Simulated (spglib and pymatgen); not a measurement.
# PrSi₂Ni structure problem

Input:

```cif
data_Ni2Pr2Si4
_chemical_formula_sum 'Pr2 Si4 Ni2'
_space_group_name_H-M_alt 'P 1'
_space_group_IT_number 1
_cell_length_a 8.48146
_cell_length_b 8.48146
_cell_length_c 4.06288
_cell_angle_alpha 90.000
_cell_angle_beta 90.000
_cell_angle_gamma 151.459
loop_
_space_group_symop_operation_xyz
  'x, y, z'
loop_
_atom_site_label
_atom_site_type_symbol
_atom_site_fract_x
_atom_site_fract_y
_atom_site_fract_z
_atom_site_occupancy
Pr1 Pr 0.10708 0.89292 0.75000 1
Pr2 Pr 0.89292 0.10708 0.25000 1
Si1 Si 0.75016 0.24984 0.75000 1
Si2 Si 0.24984 0.75016 0.25000 1
Si3 Si 0.54121 0.45879 0.25000 1
Si4 Si 0.45879 0.54121 0.75000 1
Ni1 Ni 0.68215 0.31785 0.25000 1
Ni2 Ni 0.31785 0.68215 0.75000 1
```

Q: Reduce this cell to its standard setting and name the space group.

A: Orthorhombic, point group mmm, Pearson symbol oS16; the primitive cell holds 8 atoms. Sites, in one of the equivalent choices of origin:

Space group Cmcm (No. 63); a = 4.1813 Å, b = 16.4395 Å, c = 4.0629 Å, α = β = γ = 90.00°

```csv
atom,site,symmetry,x,y,z
Pr,4c,m2m,0.0000,0.1071,0.7500
Si,4c,m2m,0.0000,0.2498,0.2500
Si,4c,m2m,0.0000,0.5412,0.2500
Ni,4c,m2m,0.0000,0.6821,0.2500
```

Structure: Materials Project mp-5493, relaxed with DFT. By spglib and pymatgen, symprec 0.01 Å.
